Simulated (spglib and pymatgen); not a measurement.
Film: Sm(SiAu)2, I4/mmm (No. 139), a = b = 4.2945 Å, c = 10.1541 Å, α = β = γ = 90.00°.

Substrate: AlN, P6₃mc (No. 186), a = b = 3.1286 Å, c = 5.0170 Å, α = β = 90.00°, γ = 120.00°; face (110).

Task: Find a small coincidence cell for low-index faces of Sm(SiAu)2 on AlN (110), and its misfit.

Result: Several could match; the one computed here: lattice matching after Zur and McGill, cells up to 250 Å², about 3 % in length and 1 % in angle, strain as put on the film; geometry alone, chemistry at the interface ignored.

```csv
film face,film meshes,substrate meshes,area (Å²),side 1 (Å),side 2 (Å),angle (°),strain 1 (%),strain 2 (%)
(001),none,–,–,–,–,–,–,–
(100),5,8,217.5,10.03,21.68,90.0,-1.2,+0.9
(110),7,8,217.5,10.03,22.25,77.0,-1.2,+1.8
(101),7,6,163.1,10.84,16.00,70.2,-1.7,-0.1
```

AlN: Structure: Materials Project mp-661, relaxed with DFT.

Structure: Materials Project mp-13466, relaxed with DFT. (spglib and pymatgen; tolerance 0.01 Å.)
